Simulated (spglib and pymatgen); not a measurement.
Total pair distribution g(r) of the ideal crystal, all pairs weighted alike, broadened by a Gaussian of σ = 0.08 Å:

(r (Å), g(r)): (2.5, 0.00); (2.6, 0.11); (2.7, 1.30); (2.8, 3.86); (2.9, 3.35); (3.0, 1.13); (3.1, 0.51); (3.2, 2.12); (3.3, 3.63); (3.4, 2.22); (3.5, 0.68); (3.6, 0.39); (3.7, 0.38); (3.8, 0.45); (3.9, 1.05); (4.0, 1.63); (4.1, 1.17); (4.2, 0.52); (4.3, 0.26); (4.4, 0.79); (4.5, 0.77); (4.6, 0.16); (4.7, 0.10); (4.8, 0.57); (4.9, 0.88); (5.0, 0.38); (5.1, 0.09); (5.2, 0.61); (5.3, 2.19); (5.4, 2.01); (5.5, 0.90); (5.6, 1.71); (5.7, 1.89); (5.8, 1.70); (5.9, 1.50); (6.0, 0.67)

To which candidate does the pair distribution belong?
(A) Tm2GaNi2, Immm (No. 71), a = 4.1443 Å, b = 5.2602 Å, c = 8.0096 Å, α = β = γ = 90.00°
(B) Tm5Ni2Bi, I4/mcm (No. 140), a = b = 7.5183 Å, c = 13.3900 Å, α = β = γ = 90.00°
(C) Tm6FeBi2, P-62m (No. 189), a = b = 8.1929 Å, c = 4.1536 Å, α = β = 90.00°, γ = 120.00°
(D) TmNiC2, Amm2 (No. 38), a = 3.4937 Å, b = 4.4669 Å, c = 5.9349 Å, α = β = γ = 90.00°

B, Tm5Ni2Bi, I4/mcm (No. 140), a = b = 7.5183 Å, c = 13.3900 Å, α = β = γ = 90.00°

Other candidates: Tm6FeBi2, DFT-relaxed, Materials Project mp-1206935; Tm2GaNi2, DFT-relaxed, Materials Project mp-1207025; TmNiC2, DFT-relaxed, Materials Project mp-4037.

The structure is the DFT-relaxed one (GGA, GGA+U or r2SCAN) of Materials Project entry mp-1208016. (spglib and pymatgen; tolerance 0.01 Å.)
